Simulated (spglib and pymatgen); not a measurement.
# Yb$_{5}$Sn$_{4}$ in Pnma

```cif
data_Sn16Yb20
_chemical_formula_sum 'Yb20 Sn16'
_space_group_name_H-M_alt 'Pnma'
_space_group_IT_number 62
_space_group_name_Hall '-P 2ac 2n'
_cell_length_a 7.97394
_cell_length_b 16.42755
_cell_length_c 8.42038
_cell_angle_alpha 90.000
_cell_angle_beta 90.000
_cell_angle_gamma 90.000
loop_
_atom_site_label
_atom_site_type_symbol
_atom_site_symmetry_multiplicity
_atom_site_Wyckoff_symbol
_atom_site_fract_x
_atom_site_fract_y
_atom_site_fract_z
_atom_site_occupancy
Yb1 Yb 8 d 0.14623 0.12403 0.32112 1
Yb2 Yb 8 d 0.01722 0.59868 0.18224 1
Yb3 Yb 4 c 0.31665 0.25000 0.00102 1
Sn1 Sn 8 d 0.32169 0.03580 0.02637 1
Sn2 Sn 4 c 0.44105 0.25000 0.39100 1
Sn3 Sn 4 c 0.19077 0.25000 0.63851 1
```

Task: Decompose the zone-centre vibrations into irreducible representations and say which are IR or Raman active.

Result: Point group mmm, 36 atoms in the primitive cell, 108 modes. Γ = 15Ag + 12B1g + 15B2g + 12B3g + 12Au + 15B1u + 12B2u + 15B3u. Acoustic: B1u + B2u + B3u. IR active: 14B1u + 11B2u + 14B3u. Raman active: 15Ag + 12B1g + 15B2g + 12B3g. Silent: 12Au. (Labels as in phonopy's character tables, standard setting.)

The structure is the DFT-relaxed one (GGA, GGA+U or r2SCAN) of Materials Project entry mp-1201196. By spglib and pymatgen, symprec 0.01 Å.
